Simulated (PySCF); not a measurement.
Gas-phase reaction: 2 SnHCl + H2 + Cl2 ⇌ 2 SnH2Cl2

Energies from PySCF, thermal terms from the rigid-rotor harmonic-oscillator model, ideal gas at 1 bar. † marks an energy on the PBE0/def2-TZVP geometry and frequencies; other levels use their own. All species are closed-shell singlets. Sn: scalar-relativistic def2 core potential, no spin-orbit coupling. SnHCl, SnH2Cl2: computed as isolated molecules; such fragments, hydroxides, amides, oligomers or adducts are transient or little studied in the gas. The harmonic model lacks anharmonicity and excited electronic states, which grow with temperature; levels with a mode under 35 cm⁻¹ are left out. Soft modes under 120 cm⁻¹ make the harmonic entropy rough for SnH2Cl2.

ΔH° and ΔS° at 298 K: BLYP/def2-TZVP† -297 kJ, -272 J/K; PBE/def2-SVP -378 kJ, -271 J/K; PBE0/def2-TZVP -400 kJ, -272 J/K.

With the heat capacities included, give log10 K (1 bar) at 500, 600, 800, 1000, 2000 K from BLYP/def2-TZVP†, PBE/def2-SVP, PBE0/def2-TZVP.


```json
[
 {"T (K)": "500", "BLYP/def2-TZVP†": "16.8", "PBE/def2-SVP": "25.3", "PBE0/def2-TZVP": "27.6"},
 {"T (K)": "600", "BLYP/def2-TZVP†": "11.7", "PBE/def2-SVP": "18.7", "PBE0/def2-TZVP": "20.6"},
 {"T (K)": "800", "BLYP/def2-TZVP†": "5.2", "PBE/def2-SVP": "10.6", "PBE0/def2-TZVP": "12.0"},
 {"T (K)": "1000", "BLYP/def2-TZVP†": "1.5", "PBE/def2-SVP": "5.7", "PBE0/def2-TZVP": "6.8"},
 {"T (K)": "2000", "BLYP/def2-TZVP†": "-5.9", "PBE/def2-SVP": "-3.7", "PBE0/def2-TZVP": "-3.2"}
]
```
